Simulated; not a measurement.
Species: sum formula HBOF, charge 0, multiplicity 2. It need not be the lowest isomer of its formula. SMILES: O[B]F
Geometry from a B3LYP-D3(BJ)/def2-TZVP optimisation:
```
B
F 1 1.3258
O 1 1.3369 2 124.12
H 3 0.9709 1 115.20 2 0.00
```
Charge 0, spin multiplicity 2.

Wanted: atomisation energy (electronic, to ground-state atoms), in kcal/mol. Valence correlation only, unless marked. Open shells are spin-unrestricted. No spin-orbit coupling. No relativistic terms. The coupled-cluster limit lacks core correlation, which all-electron functionals hold. CBS(X,Y): correlation extrapolated as X^-3; Hartree-Fock from the larger set (for Q and 5 zeta extrapolated as (X+1)exp(-9√X)).

```csv
level,program,atomisation energy (kcal/mol)
B97M-V/def2-TZVPD,unnamed code,___
B3LYP/def2-TZVPD,unnamed code,383.1
PBE0/6-31G*,unnamed code,___
HSE06-D3(BJ)/def2-TZVPD,unnamed code + dftd3,___
B2PLYP-D4/def2-TZVPD,unnamed code + dftd4,383.1
SCS-MP2/cc-pVTZ,unnamed code,382.0
"CCSD(T)/CBS(cc-pVQZ,cc-pV5Z)",unnamed code,383.7
```

Complete the blanks.


- B97M-V/def2-TZVPD, atomisation energy (kcal/mol): 384.4
- PBE0/6-31G*, atomisation energy (kcal/mol): 381.7
- HSE06-D3(BJ)/def2-TZVPD, atomisation energy (kcal/mol): 385.8
